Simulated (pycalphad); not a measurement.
Computed with pycalphad from the COST 507 light-alloy database (1999), at 1 atm. The database dates from 1999; later assessments differ in places, in temperatures and in the compounds included. Kinetics are ignored, which matters at the lower temperatures.

**Al-2.02Li-0.68Mg (at.%): equilibrium cooling sequence**

```
T (°C)     phases above     phases below
------  ---------------  ---------------
657.7            LIQUID  FCC_A1 + LIQUID
650.5   FCC_A1 + LIQUID           FCC_A1
190.8            FCC_A1    ALLI + FCC_A1
```

Changes were sought between steps of 40 K, so a narrower field can be missed.

Database names, with the compositions (at.%) that they take in these runs: ALLI: Al 52 Li 47. FCC_A1 is fcc.
